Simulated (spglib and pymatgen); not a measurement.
Space group R3, hexagonal axes (No. 146); a = b = 7.0057 Å, c = 8.6006 Å, α = β = 90.00°, γ = 120.00°

| atom | site | symmetry | x | y | z |
|---|---|---|---|---|---|
| Ag | 9b | 1 | 0.0703 | 0.2846 | 0.3117 |
| S | 3a | 3. | 0.0000 | 0.0000 | 0.5308 |
| I | 3a | 3. | 0.0000 | 0.0000 | 0.9982 |

Question: What layers does a cut along (001) meet, and what is the surface unit cell?

Answer: Surface mesh 7.006 Å × 7.006 Å, angle 120.0°, area 42.50 Å². The stacking repeats (up to a lateral shift) every 2.867 Å. Layers (atoms within 0.1 Å grouped), per mesh:

```csv
layer,height (Å),atoms,gap to next (Å)
1,0.00,S,0.98
2,0.98,Ag3,0.17
3,1.15,I,1.71
```

The structure is the DFT-relaxed one (GGA, GGA+U or r2SCAN) of Materials Project entry mp-22995. Worked out with spglib and pymatgen to 0.01 Å.
